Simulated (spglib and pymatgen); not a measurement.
This cell was written in a non-standard basis with a shifted origin.

```yaml
crystal:
  lattice:
    - [5.11419, 1.57522, -8.17350]
    - [-5.11419, -3.15044, 0.00000]
    - [-5.11419, -1.57522, -8.17350]
  atoms:
    - { symbol: Cd, position: [0.74854, 0.88762, 0.32776] }
    - { symbol: Mg, position: [0.08326, 0.88762, 0.66248] }
    - { symbol: Mg, position: [0.69392, 0.38762, 0.27314] }
    - { symbol: Mg, position: [0.41195, 0.88762, 0.99117] }
    - { symbol: Mg, position: [0.35849, 0.38762, 0.93771] }
    - { symbol: Mg, position: [0.02495, 0.38762, 0.60417] }
```

Q: Determine the space group and list the independent atoms.

A: Orthorhombic, point group mm2, Pearson symbol oS12; the primitive cell holds 6 atoms. Sites, in one of the equivalent choices of origin:

Space group Amm2 (No. 38); a = 5.1142 Å, b = 3.1504 Å, c = 16.3470 Å, α = 90.00°, β = 90.00°, γ = 90.00°

```
atom  site  symmetry       x       y       z
----  ----  --------  ------  ------  ------
Mg      2a       mm2  0.0000  0.0000  0.9992
Mg      2a       mm2  0.0000  0.0000  0.6682
Mg      2a       mm2  0.0000  0.0000  0.3327
Mg      2b       mm2  0.5000  0.5000  0.3862
Mg      2b       mm2  0.5000  0.5000  0.0575
Cd      2b       mm2  0.5000  0.5000  0.7228
```

Structure: Materials Project mp-1094951, relaxed with DFT. (spglib and pymatgen; tolerance 0.01 Å.)
